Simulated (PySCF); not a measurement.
A homologous series of growing length: n-germane fluoro/fluoro. Gas-phase values, no solvent. One relaxed conformer stands for each flexible species; it need not be the lowest. Strings in code marks are SMILES.

The S1–T1 gap (TDA) from two functionals at the same geometries (PBE-D3(BJ)/def2-SVP), both in PySCF: PBE-D3(BJ)/def2-TZVP and PBE0-D3(BJ)/def2-TZVP. Excitations are Tamm–Dancoff values on a coarser integration grid. The basis has no diffuse functions, so Rydberg states are missing or too high.

| species | PBE-D3(BJ)/def2-TZVP (eV) | PBE0-D3(BJ)/def2-TZVP (eV) |
|---|---|---|
| n = 1 (`[F][GeH2][F]`) | 0.66 | 0.75 |
| n = 2 (`[F][GeH2][GeH2][F]` (F–Ge–Ge–F torsion 177°)) | 0.59 | 0.72 |
| n = 3 (`[F][GeH2][GeH2][GeH2][F]` (F–Ge–Ge–Ge torsion 178°, Ge–Ge–Ge–F torsion 178°)) | 0.71 | 0.81 |
| n = 5 (`[GeH2]([GeH2][F])[GeH2][GeH2][GeH2][F]`) | 0.74 | 0.89 |
| n = 6 (`[F][GeH2][GeH2][GeH2][GeH2][GeH2][GeH2][F]`) | 0.72 | 0.85 |
| n = 8 (`[GeH2]([GeH2][GeH2][GeH2][GeH2][GeH2][F])[GeH2][GeH2][F]`) | 0.60 | 0.73 |

Over these rows, drawn at random from the members with no instability flagged (it was tested for open shells, ions and some series alone), PBE minus PBE0-D3(BJ): mean -0.12 eV, from -0.15 eV to -0.08 eV.
